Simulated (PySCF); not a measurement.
disilene anion (H4Si2), SMILES [SiH2]=[SiH2] (connectivity only; charge and spin as stated), charge -1, multiplicity 2.

Geometry: PBE0-D3(BJ)/def2-TZVPD. The multiplicity is an assumed one; other spin states were not compared.

All values below come from PBE0-D3(BJ)/def2-TZVPD run with PySCF 2.14.0.

Frequencies are harmonic and unscaled.

```tsv
mode	ν (cm⁻¹)	IR (km/mol)	moving atoms (share of kinetic energy)
1	199	3.4	H 97 %
2	325	51.5	H 93 %
3	415	0.0	Si 94 %
4	455	11.0	H 100 %
5	651	0.0	H 86 %, Si 14 %
6	671	0.0	H 90 %, Si 10 %
7	917	0.0	H 95 %
8	923	203.3	H 96 %
9	2011	610.6	H 97 %
10	2014	0.0	H 96 %
11	2021	0.0	H 97 %
12	2030	580.9	H 96 %
```
